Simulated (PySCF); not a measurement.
Gas-phase reaction: BH₂Cl ⇌ BH₂ + Cl

Computed with PySCF (xtb for GFN2) and rigid-rotor harmonic-oscillator thermochemistry at 1 bar. † marks an energy on the PBE0/def2-TZVP geometry and frequencies; other levels use their own. CCSD(T) freezes the core. Open shells (unrestricted): BH₂ (multiplicity 2), Cl (multiplicity 2); the rest are closed-shell singlets. GFN2 has no spin-polarisation term. Spin-orbit splitting is ignored; it lowers the true energy and changes the entropy of Cl. B3LYP is the form with VWN-RPA correlation. BH₂Cl: computed as isolated molecules; such fragments, hydroxides, amides, oligomers or adducts are transient or little studied in the gas. CCSD(T) isn't extrapolated to the basis-set limit.

B3LYP/def2-TZVP† gives ΔH°(298 K) = 507 kJ.

### Question
What do GFN2-xTB, PBE/def2-SVP, CCSD(T)/def2-SVP† give?

### Answer
GFN2-xTB: 554 kJ; PBE/def2-SVP: 539 kJ; CCSD(T)/def2-SVP†: 504 kJ. For scale, ΔH°(298 K) is 507 kJ at this level, 535 kJ at ωB97M-V/def2-TZVP†, and runs from 389 to 603 kJ over the 20 levels computed.
